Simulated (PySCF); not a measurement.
Gas-phase reaction: 2 AlCl₃ + H₂ = 2 AlHCl₂ + Cl₂

Method: PySCF energies (xtb for GFN2) plus ideal-gas RRHO corrections (1 bar). † marks an energy on the PBE0/def2-TZVP geometry and frequencies; other levels use their own. MP2 freezes the core. All species are closed-shell singlets. B3LYP is the form with VWN-RPA correlation. AlHCl₂: computed as isolated molecules; such fragments, hydroxides, amides, oligomers or adducts are transient or little studied in the gas. MP2 isn't extrapolated to the basis-set limit.

```csv
level,"ΔH°(298 K), kJ"
B3LYP/def2-TZVP†,434
GFN2-xTB,278
HF/def2-TZVP†,461
MP2/def2-SVP†,…
r2SCAN/def2-TZVP†,…
LDA/def2-TZVP†,…
ωB97X-V/def2-TZVP†,451
```

### Question
Some entries are withheld; supply them.

### Answer

- MP2/def2-SVP†, ΔH°(298 K), kJ: 495
- r2SCAN/def2-TZVP†, ΔH°(298 K), kJ: 467
- LDA/def2-TZVP†, ΔH°(298 K), kJ: 433
